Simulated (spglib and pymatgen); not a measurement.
Dy2Al in Pnma

Space group Pnma (No. 62); a = 6.5464 Å, b = 5.0844 Å, c = 9.4216 Å, α = β = γ = 90.00°

```json
[
 {"atom": "Dy", "site": "4c", "symmetry": ".m.", "x": "0.1899", "y": "0.7500", "z": "0.0736"},
 {"atom": "Dy", "site": "4c", "symmetry": ".m.", "x": "0.4733", "y": "0.2500", "z": "0.2092"},
 {"atom": "Al", "site": "4c", "symmetry": ".m.", "x": "0.2099", "y": "0.7500", "z": "0.3970"}
]
```

In the conventional cell, repeated periodically, the Dy atom at (0.1899, 0.7500, 0.0736) of the first cell is replaced by Sc; no atom relaxes.

Task: Which space group has the crystal after this change?

Result: Monoclinic, point group m (order 2, from 8), Pearson symbol mP12. Sites in one of the equivalent settings:

Space group Pm (No. 6); a = 6.5464 Å, b = 5.0844 Å, c = 9.4216 Å, α = 90.00°, β = 90.00°, γ = 90.00°

```csv
atom,site,symmetry,x,y,z
Dy,1a,m,0.8101,0.0000,0.9264
Sc,1b,m,0.1899,0.5000,0.0736
Dy,1b,m,0.6899,0.5000,0.4264
Dy,1a,m,0.3101,0.0000,0.5736
Dy,1a,m,0.9733,0.0000,0.2908
Dy,1b,m,0.0267,0.5000,0.7092
Dy,1b,m,0.5267,0.5000,0.7908
Dy,1a,m,0.4733,0.0000,0.2092
Al,1a,m,0.2901,0.0000,0.8970
Al,1b,m,0.7099,0.5000,0.1030
Al,1b,m,0.2099,0.5000,0.3970
Al,1a,m,0.7901,0.0000,0.6030
```

Coordinates from mp-1102728 of the Materials Project (computed, not measured). Analysis: spglib and pymatgen, 0.01 Å.
